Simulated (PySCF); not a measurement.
Gas-phase reaction: 3 vinylsilane + 4 CH₄ = 3 (CH₃)₂SiH₂ + C₄H₁₀ (isobutane)

Computed with PySCF and rigid-rotor harmonic-oscillator thermochemistry at 1 bar. † marks an energy on the PBE0/def2-TZVP geometry and frequencies. CCSD(T) freezes the core. All species are closed-shell singlets. B3LYP is the form with VWN-RPA correlation. CCSD(T) isn't extrapolated to the basis-set limit. The harmonic model lacks anharmonicity and excited electronic states, which grow with temperature; levels with a mode under 35 cm⁻¹ are left out. Internal rotation in vinylsilane, (CH₃)₂SiH₂, C₄H₁₀ (isobutane) is treated as a harmonic vibration of one conformer, which makes the entropy rough.

ΔH° and ΔS° at 298 K: B3LYP/def2-TZVP† -318 kJ, -419 J/K; CCSD(T)/def2-SVP† -356 kJ, -419 J/K; HF/def2-TZVP† -297 kJ, -419 J/K; PBE/def2-TZVP† -376 kJ, -419 J/K.

Task: With the heat capacities included, give log10 K (1 bar) at 600, 1000, 1200, 1400, 1600 K from B3LYP/def2-TZVP†, CCSD(T)/def2-SVP†, HF/def2-TZVP†, PBE/def2-TZVP†.

Result: 
| T (K) | B3LYP/def2-TZVP† | CCSD(T)/def2-SVP† | HF/def2-TZVP† | PBE/def2-TZVP† |
|---|---|---|---|---|
| 600 | 5.9 | 9.2 | 4.0 | 10.9 |
| 1000 | -4.8 | -2.8 | -5.9 | -1.8 |
| 1200 | -7.4 | -5.7 | -8.3 | -4.9 |
| 1400 | -9.2 | -7.7 | -9.9 | -7.0 |
| 1600 | -10.4 | -9.2 | -11.1 | -8.6 |
